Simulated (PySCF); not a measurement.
Gas-phase reaction: 4 Al(CH₃)₃ + Al₂F₆ → 6 Al(CH₃)₂F

Energies from PySCF, thermal terms from the rigid-rotor harmonic-oscillator model, ideal gas at 1 bar. † marks an energy on the PBE0/def2-TZVP geometry and frequencies; other levels use their own. MP2 freezes the core. 6-31G* has spherical d functions here. All species are closed-shell singlets. B3LYP is the form with VWN-RPA correlation. Al(CH₃)₂F: computed as isolated molecules; such fragments, hydroxides, amides, oligomers or adducts are transient or little studied in the gas. MP2 isn't extrapolated to the basis-set limit.

```tsv
level	ΔH°(298 K), kJ
B3LYP/def2-TZVP†	67
HF/6-31G*	?
HF/def2-TZVP†	?
MP2/def2-SVP†	135
PBE/def2-SVP	?
PBE/def2-TZVP†	66
PBE0/def2-QZVP†	91
LDA/def2-TZVP†	?
```

### Question
Some entries are withheld; supply them.

### Answer

- HF/6-31G*, ΔH°(298 K), kJ: 123
- HF/def2-TZVP†, ΔH°(298 K), kJ: 96
- PBE/def2-SVP, ΔH°(298 K), kJ: 91
- LDA/def2-TZVP†, ΔH°(298 K), kJ: 107
